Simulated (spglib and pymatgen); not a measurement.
# CsBeAsO4: a form to analyse

Consider the following.

```yaml
crystal:
  lattice:
    - [9.43691, 0.00000, 0.00000]
    - [0.00000, 8.84962, 0.00000]
    - [0.00000, 0.00000, 5.17261]
  atoms:
    - { symbol: Cs, position: [0.50589, 0.31818, 0.49771] }
    - { symbol: Cs, position: [0.49411, 0.68182, 0.99771] }
    - { symbol: Cs, position: [0.99411, 0.81818, 0.99771] }
    - { symbol: Cs, position: [0.00589, 0.18182, 0.49771] }
    - { symbol: Be, position: [0.67010, 0.09514, 0.99914] }
    - { symbol: Be, position: [0.32990, 0.90486, 0.49914] }
    - { symbol: Be, position: [0.82990, 0.59514, 0.49914] }
    - { symbol: Be, position: [0.17010, 0.40486, 0.99914] }
    - { symbol: As, position: [0.67429, 0.91408, 0.50031] }
    - { symbol: As, position: [0.32571, 0.08592, 0.00031] }
    - { symbol: As, position: [0.82571, 0.41408, 0.00031] }
    - { symbol: As, position: [0.17429, 0.58592, 0.50031] }
    - { symbol: O, position: [0.50019, 0.12380, 0.01541] }
    - { symbol: O, position: [0.49981, 0.87620, 0.51541] }
    - { symbol: O, position: [0.99981, 0.62380, 0.51541] }
    - { symbol: O, position: [0.00019, 0.37620, 0.01541] }
    - { symbol: O, position: [0.77632, 0.46133, 0.69604] }
    - { symbol: O, position: [0.22368, 0.53867, 0.19604] }
    - { symbol: O, position: [0.72368, 0.96133, 0.19604] }
    - { symbol: O, position: [0.27632, 0.03867, 0.69604] }
    - { symbol: O, position: [0.75902, 0.75530, 0.59195] }
    - { symbol: O, position: [0.24098, 0.24470, 0.09195] }
    - { symbol: O, position: [0.74098, 0.25530, 0.09195] }
    - { symbol: O, position: [0.25902, 0.74470, 0.59195] }
    - { symbol: O, position: [0.22228, 0.44520, 0.70544] }
    - { symbol: O, position: [0.77772, 0.55480, 0.20544] }
    - { symbol: O, position: [0.27772, 0.94520, 0.20544] }
    - { symbol: O, position: [0.72228, 0.05480, 0.70544] }
```

Question: Reduce this cell to its standard setting and name the space group.

Answer: Orthorhombic, point group mm2, Pearson symbol oP28; the primitive cell holds 28 atoms. Sites, in one of the equivalent choices of origin:

Space group Pna2₁ (No. 33); a = 9.437 Å, b = 8.850 Å, c = 5.173 Å, α = 90.00°, β = 90.00°, γ = 90.00°

| atom | site | symmetry | x | y | z |
|---|---|---|---|---|---|
| Cs | 4a | 1 | 0.0059 | 0.1818 | 0.4977 |
| Be | 4a | 1 | 0.1701 | 0.4049 | 0.9991 |
| As | 4a | 1 | 0.3257 | 0.0859 | 0.0003 |
| O | 4a | 1 | 0.0002 | 0.3762 | 0.0154 |
| O | 4a | 1 | 0.2237 | 0.5387 | 0.1960 |
| O | 4a | 1 | 0.2410 | 0.2447 | 0.0919 |
| O | 4a | 1 | 0.2223 | 0.4452 | 0.7054 |

Structure: Materials Project mp-9113, relaxed with DFT. Analysis: spglib and pymatgen, 0.01 Å.
